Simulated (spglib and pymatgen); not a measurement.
```yaml
crystal:
  lattice:
    - [-1.89305, 1.89305, 9.68342]
    - [1.89305, -1.89305, 9.68342]
    - [1.89305, 1.89305, -9.68342]
  atoms:
    - { symbol: Ca, position: [0.50000, 0.50000, 0.00000] }
    - { symbol: Ca, position: [0.68374, 0.68374, 0.00000] }
    - { symbol: Ca, position: [0.31626, 0.31626, 0.00000] }
    - { symbol: Mn, position: [0.89989, 0.89989, 0.00000] }
    - { symbol: Mn, position: [0.10011, 0.10011, 0.00000] }
    - { symbol: O, position: [0.00000, 0.00000, 0.00000] }
    - { symbol: O, position: [0.80191, 0.80191, 0.00000] }
    - { symbol: O, position: [0.19809, 0.19809, 0.00000] }
    - { symbol: O, position: [0.90218, 0.40218, 0.50000] }
    - { symbol: O, position: [0.09782, 0.59782, 0.50000] }
    - { symbol: O, position: [0.40218, 0.90218, 0.50000] }
    - { symbol: O, position: [0.59782, 0.09782, 0.50000] }
```

Q: Convert this structure to an XYZ file.

A: 
```xyz
12
Lattice="-1.8930 1.8930 9.6834 1.8930 -1.8930 9.6834 1.8930 1.8930 -9.6834" Properties=species:S:1:pos:R:3 pbc="T T T"
Ca     0.0000     0.0000     9.6834
Ca     0.0000     0.0000    13.2419
Ca     0.0000     0.0000     6.1250
Mn     0.0000     0.0000    17.4280
Mn     0.0000     0.0000     1.9388
O      0.0000     0.0000     0.0000
O      0.0000     0.0000    15.5305
O      0.0000     0.0000     3.8364
O      0.0000     1.8930     7.7890
O      1.8930     0.0000     1.8945
O      1.8930     0.0000     7.7890
O      0.0000     1.8930     1.8945
```

Structure: Materials Project mp-19124, relaxed with DFT. By spglib and pymatgen, symprec 0.01 Å.
